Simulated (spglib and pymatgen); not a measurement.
Space group I4/mmm (No. 139); a = b = 3.982 Å, c = 13.769 Å, α = β = γ = 90.00°

```
atom  site  symmetry       x       y       z
----  ----  --------  ------  ------  ------
Nd      4e       4mm  0.0000  0.0000  0.3367
Sb      2a     4/mmm  0.0000  0.0000  0.0000
O       4d      -4m2  0.0000  0.5000  0.2500
```

Problem. Which lines does a powder of this crystal give with Cu Kα radiation (λ = 1.54184 Å)?

Solution. Simulated powder pattern, Cu Kα, λ = 1.54184 Å (kinematic, ideal powder, no thermal factors, no anomalous dispersion; the 30 strongest lines at most, above 1 %, up to 2θ = 90°):

| 2θ (°) | d (Å) | I/Imax (%) | hkl |
|---|---|---|---|
| 12.86 | 6.884 | 2.5 | (002) |
| 29.70 | 3.008 | 100 | (103) |
| 31.78 | 2.816 | 35 | (110) |
| 39.26 | 2.295 | 9.9 | (006) |
| 41.43 | 2.179 | 1.4 | (114) |
| 45.56 | 1.991 | 18 | (200) |
| 51.37 | 1.779 | 24 | (116) |
| 55.34 | 1.660 | 34 | (213) |
| 61.68 | 1.504 | 11 | (206) |
| 65.34 | 1.428 | 10 | (109) |
| 66.41 | 1.408 | 5.5 | (220) |
| 74.40 | 1.275 | 7.1 | (303) |
| 75.50 | 1.259 | 6.0 | (310) |
| 79.95 | 1.200 | 5.2 | (226) |
| 83.26 | 1.160 | 10 | (219) |
| 84.42 | 1.147 | 1.4 | (0 0 12) |
| 88.59 | 1.104 | 10 | (316) |

Structure: Materials Project mp-1220313, relaxed with DFT. By spglib and pymatgen, symprec 0.01 Å.
